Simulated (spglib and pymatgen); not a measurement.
Simulated powder pattern, Co Kα, λ = 1.79026 Å (kinematic, ideal powder, no thermal factors, no anomalous dispersion; the 14 strongest lines at most, above 1 %, up to 2θ = 90°):

```csv
2θ (°),I/Imax (%)
9.08,56
26.47,12
27.46,9.2
32.31,100
37.78,41
38.51,19
46.60,7.9
53.84,14
54.39,11
54.49,22
61.48,11
64.79,30
68.69,8.2
74.46,8.1
```

Task: To which candidate does the pattern belong?
(A) LaTaN2O, C2/m (No. 12), a = 7.9669 Å, b = 8.0708 Å, c = 5.7346 Å, α = γ = 90.00°, β = 133.64°
(B) RbLaTa2O7, P4/mmm (No. 123), a = b = 3.9104 Å, c = 11.3145 Å, α = β = γ = 90.00°
(C) Ba2LaTaO6, R-3, hexagonal axes (No. 148), a = b = 6.2004 Å, c = 14.9501 Å, α = β = 90.00°, γ = 120.00°
(D) Ba2LaTaO6, C2/m (No. 12), a = 10.5441 Å, b = 6.0937 Å, c = 6.1706 Å, α = γ = 90.00°, β = 125.19°

Result: B, RbLaTa2O7, P4/mmm (No. 123), a = b = 3.9104 Å, c = 11.3145 Å, α = β = γ = 90.00°

Other candidates: LaTaN2O, DFT-relaxed, Materials Project mp-550514; Ba2LaTaO6, DFT-relaxed, Materials Project mp-13056; Ba2LaTaO6, DFT-relaxed, Materials Project mp-13055.

Coordinates from mp-541600 of the Materials Project (computed, not measured). Worked out with spglib and pymatgen to 0.01 Å.
